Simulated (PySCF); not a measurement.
Gas-phase reaction: NH + SiH3Cl → SiH2ClNH2

Energies from PySCF (xtb for GFN2), thermal terms from the rigid-rotor harmonic-oscillator model, ideal gas at 1 bar. † marks an energy on the PBE0/def2-TZVP geometry and frequencies; other levels use their own. MP2 and CCSD(T) freeze the core. Open shells (unrestricted): NH (multiplicity 3); the rest are closed-shell singlets. GFN2 has no spin-polarisation term. SiH2ClNH2: computed as isolated molecules; such fragments, hydroxides, amides, oligomers or adducts are transient or little studied in the gas. MP2 isn't extrapolated to the basis-set limit; its ΔH°(298 K) is -439.9 kJ in def2-SVP and -474.6 kJ in def2-TZVPP. CCSD(T) isn't extrapolated to the basis-set limit; its ΔH°(298 K) is -408.3 kJ in def2-SVP and -439.4 kJ in def2-TZVPP. The harmonic model lacks anharmonicity and excited electronic states, which grow with temperature; levels with a mode under 35 cm⁻¹ are left out. Internal rotation in SiH2ClNH2 is treated as a harmonic vibration of one conformer, which makes the entropy rough.

ΔH° and ΔS° at 298 K: CCSD(T)/def2-SVP† -408 kJ, -138 J/K; CCSD(T)/def2-TZVPP† -439 kJ, -138 J/K; GFN2-xTB -620 kJ, -133 J/K; M06-2X/def2-TZVP† -463 kJ, -138 J/K; MP2/def2-SVP† -440 kJ, -138 J/K.

### Question
With the heat capacities included, give log10 K (1 bar) at 800, 1600, 1800, 2000, 2500 K from CCSD(T)/def2-SVP†, CCSD(T)/def2-TZVPP†, GFN2-xTB, M06-2X/def2-TZVP†, MP2/def2-SVP†.

### Answer
```tsv
T (K)	CCSD(T)/def2-SVP†	CCSD(T)/def2-TZVPP†	GFN2-xTB	M06-2X/def2-TZVP†	MP2/def2-SVP†
800	19.4	21.5	33.5	23.0	21.5
1600	6.2	7.2	13.4	8.0	7.2
1800	4.7	5.6	11.2	6.3	5.7
2000	3.6	4.4	9.4	5.0	4.4
2500	1.5	2.2	6.2	2.6	2.2
```
